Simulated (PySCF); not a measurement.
Precursor series Mo Cl-CH3. All species are isolated molecules in the gas phase. One relaxed conformer stands for each flexible species; it need not be the lowest.

These are PBE-D3(BJ)/def2-TZVP // PBE-D3(BJ)/def2-SVP (PySCF 2.14.0) values and carry that method's errors. 

| species | charge on the central atom (Mulliken) (e) | coordination number |
|---|---|---|
| 0 of 6 Cl replaced by CH3 | … | 6 |
| 1 of 6 Cl replaced by CH3 ([Mo(Cl)5(CH3)]) | 0.64 | 6 |
| 2 of 6 Cl replaced by CH3 ([Mo(Cl)4(CH3)2]) | 0.64 | 6 |
| 3 of 6 Cl replaced by CH3 | … | 6 |
| 4 of 6 Cl replaced by CH3 ([Mo(Cl)2(CH3)4]) | … | 6 |
| 5 of 6 Cl replaced by CH3 ([Mo(Cl)(CH3)5]) | 0.77 | 6 |
| 6 of 6 Cl replaced by CH3 | 0.88 | 6 |

Question: Some entries are withheld; supply them.

Answer: 
- 0 of 6 Cl replaced by CH3, charge on the central atom (Mulliken) (e): 0.69
- 3 of 6 Cl replaced by CH3, charge on the central atom (Mulliken) (e): 0.65
- 4 of 6 Cl replaced by CH3 ([Mo(Cl)2(CH3)4]), charge on the central atom (Mulliken) (e): 0.67
